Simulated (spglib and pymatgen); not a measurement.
Given:

```
CELL_PARAMETERS angstrom
     13.43953     0.00000     0.00000
      0.00000     7.80992     0.00000
      0.00000     0.00000     6.34450
ATOMIC_POSITIONS crystal
  Mn 0.23295 0.25000 0.50129
  Mn 0.76705 0.75000 0.49871
  Mn 0.26705 0.75000 0.00129
  Mn 0.73295 0.25000 0.99871
  Mn 0.00000 0.00000 0.00000
  Mn 0.50000 0.00000 0.50000
  Mn 0.50000 0.50000 0.50000
  Mn 0.00000 0.50000 0.00000
  Ge 0.91249 0.25000 0.41174
  Ge 0.08751 0.75000 0.58826
  Ge 0.58751 0.75000 0.91174
  Ge 0.41249 0.25000 0.08826
  Se 0.16798 0.98616 0.75322
  Se 0.83202 0.01384 0.24678
  Se 0.33202 0.01384 0.25322
  Se 0.66798 0.98616 0.74678
  Se 0.66798 0.51384 0.74678
  Se 0.33202 0.48616 0.25322
  Se 0.83202 0.48616 0.24678
  Se 0.16798 0.51384 0.75322
  Se 0.42721 0.75000 0.75159
  Se 0.57279 0.25000 0.24841
  Se 0.07279 0.25000 0.25159
  Se 0.92721 0.75000 0.74841
  Se 0.90778 0.25000 0.78086
  Se 0.09222 0.75000 0.21914
  Se 0.59222 0.75000 0.28086
  Se 0.40778 0.25000 0.71914
```

Problem. Find the space group, the conventional cell and the occupied Wyckoff positions.

Solution. Orthorhombic, point group mmm, Pearson symbol oP28; the primitive cell holds 28 atoms. Sites, in one of the equivalent choices of origin:

Space group Pnma (No. 62); a = 13.440 Å, b = 7.810 Å, c = 6.345 Å, α = 90.00°, β = 90.00°, γ = 90.00°

| atom | site | symmetry | x | y | z |
|---|---|---|---|---|---|
| Mn | 4c | .m. | 0.2330 | 0.2500 | 0.5013 |
| Mn | 4a | -1 | 0.0000 | 0.0000 | 0.0000 |
| Ge | 4c | .m. | 0.4125 | 0.2500 | 0.0883 |
| Se | 8d | 1 | 0.3320 | 0.0138 | 0.2532 |
| Se | 4c | .m. | 0.0728 | 0.2500 | 0.2516 |
| Se | 4c | .m. | 0.0922 | 0.7500 | 0.2191 |

Coordinates from mp-640047 of the Materials Project (computed, not measured). Analysis: spglib and pymatgen, 0.01 Å.
